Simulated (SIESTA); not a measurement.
Band structure of BiO₂ (P1, 3 atoms in the cell).

```
CELL_PARAMETERS angstrom
      0.00000     2.75569     2.75569
      2.75569     0.00000     2.75569
      2.75569     2.75569     0.00000
ATOMIC_POSITIONS crystal
  Bi 0.98899 0.99428 0.00578
  O  0.76597 0.73724 0.74723
  O  0.24504 0.26848 0.24700
```

Computed with LDA PW92, numerical atomic orbitals TZP, PseudoDojo LDA standard norm-conserving potentials (rewritten from UPF to PSML) (SIESTA).

Settings: XC.functional = LDA; XC.authors = PW92; potentials = PseudoDojo LDA standard; PAO.BasisSize = TZP; PAO.EnergyShift = 0.01 Ry; MeshCutoff = 300 Ry; kgrid.MonkhorstPack = 7 7 7; OccupationFunction = MP; OccupationMPOrder = 0; ElectronicTemperature = 272 meV; MaxSCFIterations = 150; SCF.Mixer.Method = Pulay; SCF.Mixer.Weight = 0.25; SCF.Mixer.History = 6.

The starting cell comes from a database of computed structures (which also holds hypothetical and non-ambient phases and stackings), without a prior relaxation at this level. Its atoms were displaced at random from the sites of space group no. 225. Spin-orbit coupling is off. Values carry the incompleteness of an atom-centred basis.

Levels in eV from the Fermi level, bands 11 to 16:
```json
[
 {"point": "Γ", "11": "-2.85", "12": "-2.16", "13": "-1.78", "14": "-1.66", "15": "4.01", "16": "4.22"},
 {"point": "X", "11": "-0.98", "12": "-0.84", "13": "-0.65", "14": "-0.56", "15": "3.52", "16": "7.69"},
 {"point": "W", "11": "-3.32", "12": "-0.87", "13": "-0.68", "14": "0.04", "15": "5.66", "16": "6.12"},
 {"point": "K", "11": "-2.04", "12": "-1.21", "13": "-0.77", "14": "-0.07", "15": "4.92", "16": "6.92"},
 {"point": "L", "11": "-3.29", "12": "-2.37", "13": "-2.14", "14": "0.57", "15": "5.44", "16": "6.15"},
 {"point": "U", "11": "-2.15", "12": "-1.16", "13": "-0.75", "14": "-0.04", "15": "5.02", "16": "7.13"}
]
```

Bands cross the Fermi level along this path, so the cell is metallic at this level.

Higher empty bands are left out: an atom-centred basis made for the valence describes them poorly.
